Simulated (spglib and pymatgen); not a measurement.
Space group Fd-3m, origin choice 1 (No. 227); a = b = c = 7.753 Å, α = β = γ = 90.00°

```csv
atom,site,symmetry,x,y,z
Eu,8a,-43m,0.0000,0.0000,0.0000
Pt,16d,.-3m,0.6250,0.6250,0.6250
```

Problem. List the spots of the zero-order Laue zone for the beam along [010].

Solution. one of each Friedel pair, out to 0.82 1/Å (kinematic intensities, thin crystal, no double diffraction; above 0.5 % of the strongest):

```csv
hkl,g (1/Å),d (Å),I (%)
202,0.365,2.741,33
2 0 -2,0.365,2.741,33
400,0.516,1.938,25
004,0.516,1.938,25
404,0.730,1.371,100
4 0 -4,0.730,1.371,100
602,0.816,1.226,7.7
6 0 -2,0.816,1.226,7.7
206,0.816,1.226,7.7
2 0 -6,0.816,1.226,7.7
```

Structure: Materials Project mp-22797, relaxed with DFT. (spglib and pymatgen; tolerance 0.01 Å.)
